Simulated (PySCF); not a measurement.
Gas-phase reaction: BH2Cl + BCl3 ⇌ 2 BCl + 2 HCl

Computed with PySCF (xtb for GFN2) and rigid-rotor harmonic-oscillator thermochemistry at 1 bar. † marks an energy on the PBE0/def2-TZVP geometry and frequencies; other levels use their own. MP2 and CCSD(T) freeze the core. All species are closed-shell singlets. BH2Cl: computed as isolated molecules; such fragments, hydroxides, amides, oligomers or adducts are transient or little studied in the gas. MP2 isn't extrapolated to the basis-set limit; its ΔH°(298 K) is 732.5 kJ in def2-SVP and 706.6 kJ in def2-TZVPP. CCSD(T) isn't extrapolated to the basis-set limit; its ΔH°(298 K) is 665.3 kJ in def2-SVP and 641.6 kJ in def2-TZVPP. The harmonic model lacks anharmonicity and excited electronic states, which grow with temperature; levels with a mode under 35 cm⁻¹ are left out.

ΔH° and ΔS° at 298 K: BLYP/def2-TZVP† 650 kJ, 276 J/K; CCSD(T)/def2-TZVPP† 642 kJ, 276 J/K; GFN2-xTB 724 kJ, 267 J/K; M06-2X/def2-TZVP† 698 kJ, 276 J/K; MP2/def2-TZVPP† 707 kJ, 276 J/K.

Problem. With the heat capacities included, give log10 K (1 bar) at 600, 1000, 1400, 1800, 2500 K from BLYP/def2-TZVP†, CCSD(T)/def2-TZVPP†, GFN2-xTB, M06-2X/def2-TZVP†, MP2/def2-TZVPP†.

Solution. 
```json
[
 {"T (K)": "600", "BLYP/def2-TZVP†": "-42.0", "CCSD(T)/def2-TZVPP†": "-41.3", "GFN2-xTB": "-49.1", "M06-2X/def2-TZVP†": "-46.2", "MP2/def2-TZVPP†": "-47.0"},
 {"T (K)": "1000", "BLYP/def2-TZVP†": "-19.4", "CCSD(T)/def2-TZVPP†": "-18.9", "GFN2-xTB": "-23.9", "M06-2X/def2-TZVP†": "-21.9", "MP2/def2-TZVPP†": "-22.3"},
 {"T (K)": "1400", "BLYP/def2-TZVP†": "-9.7", "CCSD(T)/def2-TZVPP†": "-9.4", "GFN2-xTB": "-13.2", "M06-2X/def2-TZVP†": "-11.5", "MP2/def2-TZVPP†": "-11.8"},
 {"T (K)": "1800", "BLYP/def2-TZVP†": "-4.4", "CCSD(T)/def2-TZVPP†": "-4.2", "GFN2-xTB": "-7.3", "M06-2X/def2-TZVP†": "-5.8", "MP2/def2-TZVPP†": "-6.1"},
 {"T (K)": "2500", "BLYP/def2-TZVP†": "0.7", "CCSD(T)/def2-TZVPP†": "0.9", "GFN2-xTB": "-1.6", "M06-2X/def2-TZVP†": "-0.3", "MP2/def2-TZVPP†": "-0.5"}
]
```
